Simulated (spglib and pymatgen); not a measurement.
The cell below is in an arbitrary setting: basis, origin, orientation and order of atoms are not standard.

```
Sr4Se3S
1.0
    0.00000     2.53894    28.74353
    2.19878    -1.26947    28.74353
    0.00000     2.53894   -14.37176
S Se Sr
1 3 4
Cartesian
  1.85942   1.62467  51.62324
  1.85942   1.62467  40.78276
  1.85942   1.62467  19.34842
  1.85942   1.62467  30.06559
  1.85942   1.62467  46.26444
  1.85942   1.62467  24.58521
  1.85942   1.62467  35.54598
  1.85942   1.62467  13.86675
```

**Question.** What is the symmetry of this crystal? Give space group, standard cell and sites.

**Answer.** Trigonal, point group -3m, Pearson symbol hR8; the primitive cell holds 8 atoms. Sites, in one of the equivalent choices of origin:

Space group R-3m, hexagonal axes (No. 166); a = b = 4.3976 Å, c = 43.1153 Å, α = β = 90.00°, γ = 120.00°

```
atom  site  symmetry       x       y       z
----  ----  --------  ------  ------  ------
Sr      6c        3m  0.0000  0.0000  0.1243
Sr      6c        3m  0.0000  0.0000  0.3729
Se      6c        3m  0.0000  0.0000  0.2514
Se      3b       -3m  0.0000  0.0000  0.5000
S       3a       -3m  0.0000  0.0000  0.0000
```

Coordinates from mp-1218389 of the Materials Project (computed, not measured). By spglib and pymatgen, symprec 0.01 Å.
